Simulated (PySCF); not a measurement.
Isomers of CH5BSi. Isolated molecules, 0 K electronic values unless said otherwise. One relaxed conformer stands for each flexible species; it need not be the lowest. Strings in code marks are SMILES.

The four lowest singlet excitations (Tamm–Dancoff). Computed with PBE-D3(BJ)/def2-TZVP // r2SCAN-D4/def2-TZVP run with PySCF. Excitations are Tamm–Dancoff values on a coarser integration grid. The basis has no diffuse functions, so Rydberg states are missing or too high.

```csv
state,energy (eV),wavelength (nm),oscillator strength
S1,3.94,314,0.000
S2,4.81,258,0.314
S3,4.88,254,0.001
S4,5.97,208,0.000
```

### Question
Which member gives these states?
A. `C=B[SiH3]`
B. `[H]/B=[SiH]/C`
C. `BC=[SiH2]`
D. `[H]/B=C\[SiH3]`

### Answer
C, `BC=[SiH2]`
